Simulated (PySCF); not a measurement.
Gas-phase reaction: 3 Al₂H₆ + 4 C₃H₆ (propylene) ⇌ 6 AlH(CH₃)₂

Method: PySCF energies plus ideal-gas RRHO corrections (1 bar). † marks an energy on the PBE0/def2-TZVP geometry and frequencies. All species are closed-shell singlets. Al₂H₆, AlH(CH₃)₂: computed as isolated molecules; such fragments, hydroxides, amides, oligomers or adducts are transient or little studied in the gas.

LDA/def2-TZVP† gives ΔH°(298 K) = -423 kJ.

What do M06-2X/def2-TZVP†, HF/def2-TZVP†, r2SCAN/def2-TZVP† give?

M06-2X/def2-TZVP†: -467 kJ; HF/def2-TZVP†: -323 kJ; r2SCAN/def2-TZVP†: -422 kJ. For scale, ΔH°(298 K) is -423 kJ at this level, -431 kJ at ωB97M-V/def2-TZVP†, and runs from -467 to -288 kJ over the 19 levels computed.
